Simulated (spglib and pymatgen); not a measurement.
Total pair distribution g(r) of the ideal crystal, all pairs weighted alike, broadened by a Gaussian of σ = 0.08 Å:

```
r (Å) | g(r)
      0.7 |  0.00
      0.8 | # 0.04
      0.9 | ####### 0.55
      1.0 | ####################### 1.67
      1.1 | ############### 1.09
      1.2 | ## 0.15
      1.3 | # 0.09
      1.4 | ######## 0.58
      1.5 | ########### 0.79
      1.6 | ### 0.23
      1.7 | # 0.07
      1.8 | ######### 0.64
      1.9 | ######################## 1.80
      2.0 | ################# 1.26
      2.1 | #### 0.31
      2.2 | ###### 0.47
      2.3 | ######## 0.62
      2.4 | ##### 0.39
      2.5 | ######### 0.64
      2.6 | ############ 0.90
      2.7 | ########### 0.84
      2.8 | ################# 1.22
      2.9 | ###################### 1.61
      3.0 | ################ 1.20
      3.1 | ###################### 1.63
      3.2 | ############################## 2.21
      3.3 | ################### 1.38
      3.4 | ############# 0.97
      3.5 | ########### 0.83
      3.6 | ############# 0.99
      3.7 | ################# 1.23
      3.8 | ################### 1.38
      3.9 | ################ 1.18
      4.0 | ########### 0.82
      4.1 | ########### 0.79
      4.2 | ######### 0.68
      4.3 | ###### 0.46
      4.4 | ###### 0.45
      4.5 | ######## 0.61
      4.6 | ###### 0.47
      4.7 | ########## 0.74
      4.8 | ############# 0.95
      4.9 | ################ 1.21
      5.0 | #################### 1.49
      5.1 | ################### 1.38
      5.2 | ################## 1.30
      5.3 | ########### 0.80
      5.4 | ########### 0.79
      5.5 | ############### 1.10
      5.6 | #################### 1.44
      5.7 | #################### 1.49
      5.8 | ############### 1.11
      5.9 | ######### 0.70
      6.0 | ###### 0.44
```

### Question
Pick the candidate that matches the pair distribution.
(A) Ba2MnO4, I4/mmm (No. 139), a = b = 4.0592 Å, c = 13.3012 Å, α = β = γ = 90.00°
(B) MgH2O2, C2 (No. 5), a = 5.5154 Å, b = 3.1702 Å, c = 4.8903 Å, α = γ = 90.00°, β = 94.95°
(C) MnHO2, Cm (No. 8), a = 5.6593 Å, b = 2.8881 Å, c = 4.7520 Å, α = γ = 90.00°, β = 107.53°
(D) NiH2O2, C2/m (No. 12), a = 5.4530 Å, b = 3.1734 Å, c = 4.6188 Å, α = γ = 90.00°, β = 93.79°

### Answer
C, MnHO2, Cm (No. 8), a = 5.6593 Å, b = 2.8881 Å, c = 4.7520 Å, α = γ = 90.00°, β = 107.53°

Other candidates: Ba2MnO4, DFT-relaxed, Materials Project mp-753330; MgH2O2, DFT-relaxed, Materials Project mp-626143; NiH2O2, DFT-relaxed, Materials Project mp-1180084.

Coordinates from mp-1002573 of the Materials Project (computed, not measured). (spglib and pymatgen; tolerance 0.01 Å.)
